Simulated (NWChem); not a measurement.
C2H6MgS; SMILES [CH3][Mg][S]C

```xyz
10

Mg     0.1532    -0.9795    -0.0025
C     -0.2246    -3.0330     0.0017
H      0.7113    -3.6150     0.0576
H     -0.7531    -3.3570    -0.9109
H     -0.8451    -3.3352     0.8624
S      0.6442     1.2885     0.0007
C     -0.9908     2.1156     0.0000
H     -1.5775     1.8797    -0.8995
H     -0.8053     3.1987     0.0055
H     -1.5829     1.8715     0.8937
```
Atoms are numbered in this order, from 1.

Results from NWChem. Geometry: optimised at PBE0/def2-SVP.

Question: Among these, which level gives the highest value of “highest occupied level (eV)”?
A) B3LYP/STO-3G
B) B3LYP/pcseg-1
C) B3LYP/aug-pcseg-1
D) B3LYP/pcseg-2

Answer: A, B3LYP/STO-3G. Values: B3LYP/aug-pcseg-1 -6.12; B3LYP/pcseg-2 -6.10; B3LYP/pcseg-1 -6.08; B3LYP/STO-3G -1.62
